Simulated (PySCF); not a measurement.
Constitutional and geometric isomers with formula C2H5NO. All species are isolated molecules in the gas phase. One relaxed conformer stands for each flexible species; it need not be the lowest. Strings in code marks are SMILES.

Quantity: electronic energy of isomers of C2H5NO relative to `CC(N)=O`, in kcal/mol.

Level 1: PBE-D3(BJ)/def2-TZVP // B3LYP-D3(BJ)/def2-TZVP (PySCF)
Level 2: PBE/6-31G* // B3LYP-D3(BJ)/def2-TZVP (PySCF)
Level 3: frozen-core MP2/6-31G* // B3LYP-D3(BJ)/def2-TZVP (PySCF)
Level 4: HF/3-21G // B3LYP-D3(BJ)/def2-TZVP (PySCF)

```tsv
species	level 1	level 2	level 3	level 4
`CNC=O` (C–N–C–O torsion 0°)	9.62	7.05	8.84	10.4
`[H]/N=C(\C)O` (N–C–O–H torsion 0°)	…	13.8	…	19.0
`C1NCO1`	53.2	…	…	57.9
`C=C(N)O`	…	31.0	32.7	29.3
`[H]/N=C\CO` (N–C–C–O torsion -4°, C–C–O–H torsion -74°)	34.8	36.4	35.9	40.3
```

Problem. Complete the blanks.

Solution. 
- `[H]/N=C(\C)O` (N–C–O–H torsion 0°), level 1: 12.4
- `[H]/N=C(\C)O` (N–C–O–H torsion 0°), level 3: 13.6
- `C1NCO1`, level 2: 49.1
- `C1NCO1`, level 3: 51.8
- `C=C(N)O`, level 1: 26.3
